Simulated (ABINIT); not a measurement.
```yaml
crystal:
  lattice:
    - [1.55272, -2.68940, 0.00000]
    - [1.55272, 2.68940, 0.00000]
    - [0.00000, 0.00000, 3.53760]
  atoms:
    - { symbol: Mg, position: [0.00000, 0.00000, 0.00000] }
    - { symbol: B, position: [0.33333, 0.66667, 0.50000] }
    - { symbol: B, position: [0.66667, 0.33333, 0.50000] }
```

Computed with PBEsol, norm-conserving pseudopotentials (PseudoDojo nc-sr-04 PBEsol standard) (plane waves; ABINIT 10.0.3).

The set-up and first iterations of an ABINIT log for MgB2 (P6/mmm, 3 atoms in the cell):

```
 Symmetries : space group P6/m m m (#191); Bravais hP (primitive hexag.)

 -outvars: echo values of preprocessed input variables --------
            acell      1.0000000000E+00  1.0000000000E+00  1.0000000000E+00 Bohr
          dilatmx      1.08000000E+00
             ecut      2.10000000E+01 Hartree
           ecutsm      5.00000000E-01 Hartree
           enunit           2
           ionmov           2
              ixc     -116133
         kptrlatt        4    0    0      0    4    0      0    0    3
          kptrlen      2.00552854E+01
            natom           3
            nband          13
            ngfft          30      30      30
             nkpt           8
            nstep          60
             nsym          24
            ntime          40
           ntypat           2
           occopt           3
          optcell           2
            rprim      2.9342252204E+00 -5.0822271626E+00  0.0000000000E+00
   [... lines left out ...]
                       3.3333333333E-01  6.6666666667E-01  5.0000000000E-01
                       6.6666666667E-01  3.3333333333E-01  5.0000000000E-01
            znucl       12.00000    5.00000

== DATASET  1 ==================================================================

 Real(R)+Recip(G) space primitive vectors, cartesian coordinates (Bohr,Bohr^-1):
 R(1)=  2.9342252 -5.0822272  0.0000000  G(1)=  0.1704027 -0.0983821  0.0000000
 R(2)=  2.9342252  5.0822272  0.0000000  G(2)=  0.1704027  0.0983821  0.0000000
 R(3)=  0.0000000  0.0000000  6.6850951  G(3)=  0.0000000  0.0000000  0.1495865
 Unit cell volume ucvol=  1.9938161E+02 bohr^3
 Angles (23,13,12)=  9.00000000E+01  9.00000000E+01  1.20000000E+02 degrees

 getcut: wavevector=  0.0000  0.0000  0.0000  ngfft=  30  30  30
         ecut(hartree)=     24.494   => boxcut(ratio)=   2.01426

12 -116133 1 -1 1510                          pspcod,pspxc,lmax,lloc,mmax
     nproj     2     2

12 -116133 1 -1 1534                          pspcod,pspxc,lmax,lloc,mmax
     nproj     2     2

   2.49355846E+02                                ecore*ucvol(ha*bohr**3)

_setup2: Arith. and geom. avg. npw (full set) are    1155.563    1155.546

=== [ionmov= 2] Broyden-Fletcher-Goldfard-Shanno method (forces)

--- Iteration: ( 1/40) Internal Cycle: (1/1)

---SELF-CONSISTENT-FIELD CONVERGENCE--------------------------------------------
--- !BeginCycle
solver: {iscf: 7, nstep: 60, nline: 4, wfoptalg: 0, }
tolerances: {tolvrs: 1.00E-11, }
...

     iter   Etot(hartree)      deltaE(h)  residm     vres2
 ETOT  1  -64.609846237690    -6.461E+01 1.273E-01 3.976E+02
 ETOT  2  -64.706823599494    -9.698E-02 6.415E-03 6.163E+00
 ETOT  3  -64.708419353040    -1.596E-03 7.127E-04 1.595E-01
 ETOT  4  -64.708443857675    -2.450E-05 5.403E-04 2.086E-03
```

### Question
How does the run end?

### Answer
The relaxation ended unconverged. It gives no final result for the task that was set. The log goes on:

```
 ETOT  5  -64.708444320647    -4.630E-07 4.309E-05 3.741E-05
 ETOT  6  -64.708444326961    -6.313E-09 7.892E-05 1.181E-06
 ETOT  7  -64.708444327143    -1.822E-10 2.058E-05 1.945E-08
 ETOT  8  -64.708444327145    -1.734E-12 3.728E-05 3.181E-11
 ETOT  9  -64.708444327146    -1.307E-12 9.466E-06 7.091E-13
 At SCF step    9       vres2   =  7.09E-13 < tolvrs=  1.00E-11 =>converged.

 Cartesian components of stress tensor (hartree/bohr^3)
  sigma(1 1)=  5.70819147E-04  sigma(3 2)=  0.00000000E+00
  sigma(2 2)=  5.70819147E-04  sigma(3 1)=  0.00000000E+00
  sigma(3 3)=  7.95669507E-04  sigma(2 1)=  0.00000000E+00

---OUTPUT-----------------------------------------------------------------------

 Cartesian coordinates (xcart) [bohr]
  0.00000000000000E+00  0.00000000000000E+00  0.00000000000000E+00
  2.93422522040000E+00  1.69407572086667E+00  3.34254756925000E+00
  2.93422522040000E+00 -1.69407572086667E+00  3.34254756925000E+00
 Reduced coordinates (xred)
  0.00000000000000E+00  0.00000000000000E+00  0.00000000000000E+00
  3.33333333333333E-01  6.66666666666666E-01  5.00000000000000E-01
  6.66666666666666E-01  3.33333333333333E-01  5.00000000000000E-01
 Cartesian forces (fcart) [Ha/bohr]; max,rms= 4.19438E-29 2.25849E-29 (free atoms)
   [... lines left out ...]
 fconv : WARNING -
 Fermi (or HOMO) energy (hartree) =   0.29656   Average Vxc (hartree)=  -0.42481
 Fermi (or HOMO) energy (eV) =   8.06994   Average Vxc (eV)= -11.55976
   [... lines left out ...]
internal            : -6.47070394469957E+01
'-kT*entropy'       : -5.96066773464291E-04
total_energy        : -6.47076355137691E+01
total_energy_eV     : -1.76078430863814E+03
band_energy         : -1.19876426952552E+01
...

-Cartesian components of stress tensor (GPa)         [Pressure=  6.6414E+00 GPa]
- sigma(1 1)= -1.01244024E+01  sigma(3 2)=  0.00000000E+00
- sigma(2 2)= -1.01244024E+01  sigma(3 1)=  0.00000000E+00
- sigma(3 3)=  3.24567001E-01  sigma(2 1)=  0.00000000E+00

 Calculation completed.
```

The starting cell has typed, rounded lattice constants, without a prior relaxation at this level. Its lattice was rescaled by up to half a per cent.

The run was DFT, PBEsol, plane waves, norm-conserving pseudopotentials (PseudoDojo nc-sr-04 PBEsol standard). Main settings of its input:

* **pseudos**: [Mg.upf, B.upf]
* **ecut**: 21 Ha
* **ixc**: -116133
* **occopt**: 3
* **tsmear**: 0.1 eV
* **ngkpt**: 4 4 3
* **nshiftk**: 1
* **shiftk**: 0 0 0
* **ecutsm**: 0.5 Ha
* **potentials**: PseudoDojo nc-sr-04 PBEsol standard
* **nband**: 13
* **kptopt**: 1
